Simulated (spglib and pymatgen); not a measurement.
Simulated powder pattern, Fe Kα, λ = 1.93735 Å (kinematic, ideal powder, no thermal factors, no anomalous dispersion; the 14 strongest lines at most, above 1 %, up to 2θ = 90°):

| 2θ (°) | I/Imax (%) |
|---|---|
| 11.73 | 20 |
| 28.34 | 9.0 |
| 35.17 | 100 |
| 36.67 | 19 |
| 44.07 | 56 |
| 52.12 | 8.8 |
| 52.83 | 45 |
| 55.48 | 19 |
| 62.12 | 24 |
| 65.07 | 35 |
| 77.98 | 15 |
| 80.17 | 14 |
| 85.32 | 8.5 |
| 88.53 | 8.3 |

Task: Which structure gives this pattern?
(A) SrZnSbF, P4/nmm, origin choice 1 (No. 129), a = b = 4.3545 Å, c = 9.4762 Å, α = β = γ = 90.00°
(B) SrSbSe2F, P4/nmm, origin choice 1 (No. 129), a = b = 4.1240 Å, c = 14.7574 Å, α = β = γ = 90.00°
(C) SrMnSbF, P4/nmm, origin choice 1 (No. 129), a = b = 4.4519 Å, c = 9.6036 Å, α = β = γ = 90.00°
(D) SrZnAsF, P4/nmm, origin choice 1 (No. 129), a = b = 4.1539 Å, c = 9.1749 Å, α = β = γ = 90.00°

Result: A, SrZnSbF, P4/nmm, origin choice 1 (No. 129), a = b = 4.3545 Å, c = 9.4762 Å, α = β = γ = 90.00°

Other candidates: SrSbSe2F, DFT-relaxed, Materials Project mp-556194; SrMnSbF, DFT-relaxed, Materials Project mp-1080128; SrZnAsF, DFT-relaxed, Materials Project mp-1080135.

The structure is the DFT-relaxed one (GGA, GGA+U or r2SCAN) of Materials Project entry mp-1078903. (spglib and pymatgen; tolerance 0.01 Å.)
